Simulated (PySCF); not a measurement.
A run for PySCF: R-MP2/6-31G* on NaH, a point of a bond scan (R = 1.882 Å).

```python
from pyscf import gto, scf, dft, mp
from pyscf.data.elements import chemcore

mol = gto.M(
    atom='''
    Na   -0.00000000   -0.00000000   -0.15682912
    H     0.00000000    0.00000000    1.72512030
    ''',
    basis='6-31g*',
    cart=True,
    charge=0, spin=0, verbose=3, max_memory=1800)
mf = scf.RHF(mol)
mf.conv_tol = 1e-8
mf.max_cycle = 100
mf.kernel()
if not mf.converged:
    mf = mf.newton().run(mf.mo_coeff, mf.mo_occ)
pt = mp.MP2(mf, frozen=chemcore(mol)).run()
```

Output:

```
converged SCF energy = -162.372350120279
E(RMP2) = -162.389899692917  E_corr = -0.0175495726385602
E(SCS-RMP2) = -162.392840489465  E_corr = -0.0204903691864978
```

The run converged.

Cost: roughly 0.13 core-seconds.
